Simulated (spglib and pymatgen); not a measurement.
# YbCuPb: a form to analyse

Space group P6₃/mmc (No. 194); a = b = 4.716 Å, c = 7.178 Å, α = β = 90.00°, γ = 120.00°

```tsv
atom	site	symmetry	x	y	z
Yb	2a	-3m.	0.0000	0.0000	0.0000
Cu	2d	-6m2	0.6667	0.3333	0.2500
Pb	2c	-6m2	0.3333	0.6667	0.2500
```

Q: Which lines does a powder of this crystal give with Cu Kα radiation (λ = 1.54184 Å)?

A: Simulated powder pattern, Cu Kα, λ = 1.54184 Å (kinematic, ideal powder, no thermal factors, no anomalous dispersion; the 30 strongest lines at most, above 1 %, up to 2θ = 90°):

```tsv
2θ (°)	I/Imax (%)	hkl
21.76	1.9	(1 0 -1 0)
24.81	3.6	(0002)
25.09	28	(1 0 -1 1)
33.23	100	(1 0 -1 2)
38.16	72	(1 1 -2 0)
43.85	6.8	(1 0 -1 3)
46.05	4.0	(1 1 -2 2)
46.22	5.9	(2 0 -2 1)
50.88	11	(0004)
51.49	30	(2 0 -2 2)
59.51	3.0	(2 0 -2 3)
61.43	5.4	(2 1 -3 1)
65.34	30	(1 1 -2 4)
65.86	28	(2 1 -3 2)
68.98	13	(3 0 -3 0)
69.39	1.9	(1 0 -1 5)
72.93	3.4	(2 1 -3 3)
81.66	8.1	(2 2 -4 0)
82.05	1.3	(2 0 -2 5)
84.36	7.3	(1 0 -1 6)
87.10	2.4	(3 1 -4 1)
```

Coordinates from mp-1077377 of the Materials Project (computed, not measured). By spglib and pymatgen, symprec 0.01 Å.
